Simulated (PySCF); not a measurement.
Gas-phase reaction: AlCl2NH2 + 2 H2 ⇌ AlH3.NH3 + 2 Cl

Method: PySCF energies plus ideal-gas RRHO corrections (1 bar). † marks an energy on the PBE0/def2-TZVP geometry and frequencies; other levels use their own. MP2 freezes the core. 6-31G* has spherical d functions here. Open shells (unrestricted): Cl (multiplicity 2); the rest are closed-shell singlets. Spin-orbit splitting is ignored; it lowers the true energy and changes the entropy of Cl. Adducts (AlH3.NH3) have no counterpoise correction, and HF, PBE, BLYP, B3LYP and PBE0 lack dispersion. AlCl2NH2, AlH3.NH3: computed as isolated molecules; such fragments, hydroxides, amides, oligomers or adducts are transient or little studied in the gas. MP2 isn't extrapolated to the basis-set limit.

ωB97M-V/def2-TZVP† gives ΔH°(298 K) = 702 kJ.

### Question
What do HF/6-31G*, PBE0/def2-SVP†, MP2/def2-TZVPP† give?

### Answer
HF/6-31G*: 500 kJ; PBE0/def2-SVP†: 655 kJ; MP2/def2-TZVPP†: 728 kJ. For scale, ΔH°(298 K) is 702 kJ at this level, 689 kJ at ωB97X-V/def2-TZVP†, and runs from 500 to 756 kJ over the 20 levels computed.
